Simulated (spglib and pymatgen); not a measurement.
Space group P6₃mc (No. 186); a = b = 6.3826 Å, c = 10.4049 Å, α = β = 90.00°, γ = 120.00°

| atom | site | symmetry | x | y | z |
|---|---|---|---|---|---|
| Ba | 2b | 3m. | 0.6667 | 0.3333 | 0.4772 |
| Ho | 2b | 3m. | 0.3333 | 0.6667 | 0.3735 |
| Co | 6c | .m. | 0.3391 | 0.1695 | 0.1837 |
| Co | 2a | 3m. | 0.0000 | 0.0000 | 0.4389 |
| O | 6c | .m. | 0.1678 | 0.3356 | 0.4991 |
| O | 2a | 3m. | 0.0000 | 0.0000 | 0.2404 |
| O | 6c | .m. | 0.5080 | 0.0160 | 0.2565 |

Task: Do the factor-group analysis of the Γ-point phonons.

Result: Point group 6mm, 26 atoms in the primitive cell, 78 modes. Γ = 10A1 + 3A2 + 10B1 + 3B2 + 13E1 + 13E2. Acoustic: A1 + E1. IR active: 9A1 + 12E1. Raman active: 9A1 + 12E1 + 13E2. Silent: 3A2 + 10B1 + 3B2. (Labels as in phonopy's character tables, standard setting.)

Coordinates from mp-17703 of the Materials Project (computed, not measured). (spglib and pymatgen; tolerance 0.01 Å.)
